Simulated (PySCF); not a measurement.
Gas-phase reaction: WOF₄ + 4 O ⇌ WO₃ + 2 F₂O

Method: PySCF energies plus ideal-gas RRHO corrections (1 bar). † marks an energy on the PBE0/def2-TZVP geometry and frequencies; other levels use their own. MP2 and CCSD(T) freeze the core. Open shells (unrestricted): O (multiplicity 3, electronic degeneracy 9); the rest are closed-shell singlets. Spin-orbit splitting is ignored; it lowers the true energy and changes the entropy of O. W: scalar-relativistic def2 core potential, no spin-orbit coupling. MP2 isn't extrapolated to the basis-set limit; its ΔH°(298 K) is 216.9 kJ in def2-SVP and 103.8 kJ in def2-TZVPP. CCSD(T) isn't extrapolated to the basis-set limit; its ΔH°(298 K) is 307.4 kJ in def2-SVP and 215.0 kJ in def2-TZVPP. The harmonic model lacks anharmonicity and excited electronic states, which grow with temperature; levels with a mode under 35 cm⁻¹ are left out. Soft modes under 120 cm⁻¹ make the harmonic entropy rough for WOF₄. Warning, large T1 diagnostic: WO₃, WOF₄ (CCSD(T)/def2-SVP†).

ΔH° and ΔS° at 298 K: BLYP/def2-TZVP† -35 kJ, -207 J/K; CCSD(T)/def2-SVP† 307 kJ, -207 J/K; MP2/def2-SVP† 217 kJ, -207 J/K; MP2/def2-TZVPP† 104 kJ, -207 J/K; PBE/def2-SVP -103 kJ, -207 J/K; PBE/def2-TZVP† -108 kJ, -207 J/K.

With the heat capacities included, give log10 K (1 bar) at 1000, 1200, 1400, 1800, 2500 K from BLYP/def2-TZVP†, CCSD(T)/def2-SVP†, MP2/def2-SVP†, MP2/def2-TZVPP†, PBE/def2-SVP, PBE/def2-TZVP†.


| T (K) | BLYP/def2-TZVP† | CCSD(T)/def2-SVP† | MP2/def2-SVP† | MP2/def2-TZVPP† | PBE/def2-SVP | PBE/def2-TZVP† |
|---|---|---|---|---|---|---|
| 1000 | -9.9 | -27.8 | -23.0 | -17.1 | -6.2 | -6.1 |
| 1200 | -10.4 | -25.3 | -21.4 | -16.4 | -7.3 | -7.2 |
| 1400 | -10.8 | -23.5 | -20.2 | -16.0 | -8.1 | -8.1 |
| 1800 | -11.3 | -21.3 | -18.6 | -15.4 | -9.2 | -9.2 |
| 2500 | -12.0 | -19.1 | -17.2 | -14.9 | -10.3 | -10.4 |
